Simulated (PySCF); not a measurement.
Gas-phase reaction: 2 Cl₂ + 3 SnF₂ = SnCl₄ + 2 SnF₃

Energies from PySCF, thermal terms from the rigid-rotor harmonic-oscillator model, ideal gas at 1 bar. † marks an energy on the PBE0/def2-TZVP geometry and frequencies. CCSD(T) freezes the core. Open shells (unrestricted): SnF₃ (multiplicity 2); the rest are closed-shell singlets. B3LYP is the form with VWN-RPA correlation. Sn: scalar-relativistic def2 core potential, no spin-orbit coupling. SnF₃: computed as isolated molecules; such fragments, hydroxides, amides, oligomers or adducts are transient or little studied in the gas. CCSD(T) isn't extrapolated to the basis-set limit; its ΔH°(298 K) is -372.7 kJ in def2-SVP and -329.5 kJ in def2-TZVPP. The harmonic model lacks anharmonicity and excited electronic states, which grow with temperature; levels with a mode under 35 cm⁻¹ are left out. Soft modes under 120 cm⁻¹ make the harmonic entropy rough for SnCl₄.

```csv
level,"ΔE electronic, kJ","ΔH°(298 K), kJ","ΔS°(298 K), J/K","ΔG°(1200 K), kJ"
B3LYP/def2-TZVP†,-257,-249,-292,83
BLYP/def2-TZVP†,-209,-200,-292,132
CCSD(T)/def2-TZVPP†,-338,-329,-292,3
M06-2X/def2-TZVP†,-402,-393,-292,-61
r2SCAN/def2-TZVP†,-371,-363,-292,-31
LDA/def2-TZVP†,-317,-309,-292,23
ωB97M-V/def2-TZVP†,-329,-320,-292,12
ωB97X-V/def2-TZVP†,-347,-338,-292,-6
```
ΔH° is lowest at M06-2X/def2-TZVP† and highest at BLYP/def2-TZVP†. No reference value is set beside these.
